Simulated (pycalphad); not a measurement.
An equivalent pycalphad script:

```python
from pycalphad import Database, equilibrium, calculate, variables as v
import numpy as np
db = Database('COST507.tdb')
comps = ['ZN', 'CU', 'VA']
phases = ['BCC_B2', 'CUZN_GAMMA', 'FCC_A1', 'HCP_A3', 'HCP_ZN', 'LIQUID']
eq = equilibrium(db, comps, phases, {v.X('CU'): 0.0128, v.T: np.arange(850, 299, -10), v.P: 101325, v.N: 1}, output=['HM', 'SM'])
```

CALPHAD calculation (pycalphad, COST 507 light-alloy database (1999)), 1 atm. These are 1990s assessments: newer ones move some temperatures and phases. Phase fractions are per mole of atoms. Kinetics are ignored, which matters at the lower temperatures.

Results at three of the temperatures:

```
T = 760.00 K, P = 101325 Pa, N = 1 mol of atoms
G = -39580 J/mol, H = 19816 J/mol, S = 78.15 J/(mol K)  (SER reference)
chemical potentials (J/mol): Zn -39077, Cu -78442
phase             fraction      x(Zn)      x(Cu)
LIQUID              1.0000     0.9872     0.0128
```

```
T = 550.00 K, P = 101325 Pa, N = 1 mol of atoms
G = -25612 J/mol, H = 6470 J/mol, S = 58.33 J/(mol K)  (SER reference)
chemical potentials (J/mol): Zn -25159, Cu -60615
phase             fraction      x(Zn)      x(Cu)
HCP_ZN              0.9787     0.9899     0.0101
HCP_A3              0.0213     0.8644     0.1356
```

```
T = 520.00 K, P = 101325 Pa, N = 1 mol of atoms
G = -23886 J/mol, H = 5615 J/mol, S = 56.73 J/(mol K)  (SER reference)
chemical potentials (J/mol): Zn -23437, Cu -58537
phase             fraction      x(Zn)      x(Cu)
HCP_ZN              0.9668     0.9915     0.0085
HCP_A3              0.0332     0.8622     0.1378
```

Changes of the phase set, refined by bisection:

```tsv
T (K)	phases above	phases below
694.1	liquid	hcp (Zn) + liquid
693.9	hcp (Zn) + liquid	hcp (Zn)
596.4	hcp (Zn)	hcp + hcp (Zn)
```

HCP_A3 is hcp; HCP_ZN is hcp (Zn). In Cu-Zn the hcp model also describes the ε phase near CuZn₄.
